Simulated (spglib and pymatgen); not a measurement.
Ho$_{2}$CuGe$_{6}$ in Amm2

Space group Amm2 (No. 38); a = 4.0852 Å, b = 4.0596 Å, c = 21.4387 Å, α = β = γ = 90.00°

```csv
atom,site,symmetry,x,y,z
Ho,2a,mm2,0.0000,0.0000,0.9956
Ho,2a,mm2,0.0000,0.0000,0.3307
Cu,2b,mm2,0.5000,0.5000,0.2759
Ge,2a,mm2,0.0000,0.0000,0.7149
Ge,2a,mm2,0.0000,0.0000,0.5984
Ge,2b,mm2,0.5000,0.5000,0.9566
Ge,2b,mm2,0.5000,0.5000,0.3842
Ge,2b,mm2,0.5000,0.5000,0.5977
Ge,2b,mm2,0.5000,0.5000,0.7150
```

Question: How many optical modes are there at Γ, of which symmetry, and which show in IR and Raman spectra?

Answer: Point group mm2, 9 atoms in the primitive cell, 27 modes. Γ = 9A1 + 9B1 + 9B2. Acoustic: A1 + B1 + B2. IR active: 8A1 + 8B1 + 8B2. Raman active: 8A1 + 8B1 + 8B2. Silent: none. (Labels as in phonopy's character tables, standard setting.)

Question: Can this crystal be polar, piezoelectric or chiral, and how many independent tensor components has it?

Answer: 
* **Point group**: mm2
* **Centre of inversion**: no
* **Chiral (Sohncke) group**: no
* **Spontaneous polarisation**: allowed, components z
* **Dielectric tensor**: 3 independent; non-zero ε11, ε22, ε33
* **Piezoelectric tensor**: 5 independent; non-zero d15, d24, d31, d32, d33
* **Elastic tensor**: 9 independent; non-zero C11, C12, C13, C22, C23, C33, C44, C55, C66

(Cartesian frame: a along x, b in the xy plane; Voigt indices.)

The structure is the DFT-relaxed one (GGA, GGA+U or r2SCAN) of Materials Project entry mp-1101077. (spglib and pymatgen; tolerance 0.01 Å.)
